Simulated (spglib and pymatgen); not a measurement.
```
CELL_PARAMETERS angstrom
      0.00000     5.60025    10.48608
      4.10806     0.00000    10.48608
      4.10806     5.60025     0.00000
ATOMIC_POSITIONS crystal
  Na 0.33506 0.33506 0.66494
  Na 0.58506 0.58506 0.91494
  Cr 0.99970 0.99970 0.00030
  Cr 0.24970 0.24970 0.25030
  P  0.10876 0.21312 0.00900
  P  0.21312 0.10876 0.66912
  P  0.58088 0.24100 0.03688
  P  0.24100 0.58088 0.14124
  S  0.86768 0.28556 0.15284
  S  0.28556 0.86768 0.69392
  S  0.55608 0.09716 0.96444
  S  0.09716 0.55608 0.38232
  S  0.01240 0.46324 0.05304
  S  0.46324 0.01240 0.47132
  S  0.77868 0.19696 0.78676
  S  0.19696 0.77868 0.23760
  S  0.36728 0.97394 0.09534
  S  0.97394 0.36728 0.56344
  S  0.68656 0.15466 0.27606
  S  0.15466 0.68656 0.88272
```

Convert this structure to an XYZ file.


```xyz
20
Lattice="0.0000 5.6002 10.4861 4.1081 0.0000 10.4861 4.1081 5.6002 0.0000" Properties=species:S:1:pos:R:3 pbc="T T T"
Na     4.1081     5.6002     7.0269
Na     6.1621     8.4004    12.2700
Cr     4.1081     5.6002    20.9659
Cr     2.0540     2.8001     5.2368
P      0.9125     0.6595     3.3753
P      3.1956     4.9408     3.3753
P      1.1415     3.4596     8.6183
P      2.9665     2.1406     8.6183
S      1.8010     5.7152    12.0930
S      6.4152     5.4853    12.0930
S      4.3611     8.5153     6.8499
S      3.8550     2.6852     6.8499
S      2.1209     0.3665     4.9876
S      1.9872     5.2338     4.9876
S      4.0412     8.7669    10.2306
S      4.1749     2.4336    10.2306
S      4.3927     2.5908    14.0641
S      3.8235     8.6097    14.0641
S      1.7694     5.3909     8.8211
S      6.4467     5.8096     8.8211
```

The structure is the DFT-relaxed one (GGA, GGA+U or r2SCAN) of Materials Project entry mp-1210128. Analysis: spglib and pymatgen, 0.01 Å.
